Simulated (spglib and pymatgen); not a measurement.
This cell was written in a non-standard basis with a shifted origin.

```cif
data_CuNiSi2Y
_chemical_formula_sum 'Cu1 Ni1 Si2 Y1'
_space_group_name_H-M_alt 'P 1'
_space_group_IT_number 1
_cell_length_a 3.98128
_cell_length_b 3.98128
_cell_length_c 5.65514
_cell_angle_alpha 69.390
_cell_angle_beta 69.390
_cell_angle_gamma 90.000
loop_
_space_group_symop_operation_xyz
  'x, y, z'
loop_
_atom_site_label
_atom_site_type_symbol
_atom_site_fract_x
_atom_site_fract_y
_atom_site_fract_z
_atom_site_occupancy
Cu1 Cu 0.67226 0.79811 0.69561 1
Ni1 Ni 0.17226 0.29811 0.69561 1
Si1 Si 0.80018 0.42603 0.43977 1
Si2 Si 0.04434 0.67019 0.95145 1
Y1 Y 0.42226 0.04811 0.19561 1
```

**Question.** Reduce this cell to its standard setting and name the space group.

**Answer.** Tetragonal, point group -42m, Pearson symbol tI10; the primitive cell holds 5 atoms. Sites, in one of the equivalent choices of origin:

Space group I-4m2 (No. 119); a = b = 3.9813 Å, c = 9.8093 Å, α = β = γ = 90.00°

| atom | site | symmetry | x | y | z |
|---|---|---|---|---|---|
| Y | 2a | -4m2 | 0.0000 | 0.0000 | 0.0000 |
| Si | 4e | 2mm. | 0.0000 | 0.0000 | 0.3779 |
| Cu | 2d | -4m2 | 0.5000 | 0.0000 | 0.2500 |
| Ni | 2c | -4m2 | 0.0000 | 0.5000 | 0.2500 |

The structure is the DFT-relaxed one (GGA, GGA+U or r2SCAN) of Materials Project entry mp-1215939. Analysis: spglib and pymatgen, 0.01 Å.
